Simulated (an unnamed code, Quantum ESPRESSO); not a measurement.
**Code comparison for CaPb (P1, 2 atoms in the cell)**

Self-consistent single point.

```
CELL_PARAMETERS angstrom
      3.56664     0.00000     0.00000
      0.00000     3.56664     0.00000
      0.00000     0.00000     4.62751
ATOMIC_POSITIONS crystal
  Ca 0.03058 0.98359 0.99404
  Pb 0.46942 0.51641 0.50596
```

Shared settings, as the unnamed code writes them: kpoints.mp_grid.grid = 4 4 4; scf.occupations.method = fermi_dirac; scf.occupations.width = 0.1 eV. Potentials and cutoffs stand in the table.

| code | model | pressure (GPa) | largest force (eV/Å) | cutoff |
|---|---|---|---|---|
| unnamed code | PBEsol, PAW files made with PBE | -0.32 | 0.410 | default |
| Quantum ESPRESSO | PBEsol, GBRV 1.5 ultrasoft (PBESOL) pseudopotentials | -0.37 | 0.409 | 40 Ry |

On the unnamed code's run: spin-orbit coupling is off.

The spread over the programs that give each value: pressure within 0.05 GPa; largest force within 0.001 eV/Å.

The unnamed code's pressure is given at a fixed set of plane waves, as the other plane-wave codes print theirs.

On the base mesh (7 7 5) the same programs gave: the unnamed code pressure -0.54 GPa; Quantum ESPRESSO pressure -0.59 GPa.

The starting cell comes from a database of computed structures (which also holds hypothetical and non-ambient phases and stackings), without a prior relaxation at this level. Its atoms were displaced at random from the sites of space group no. 123.

Keys are those of the unnamed code.
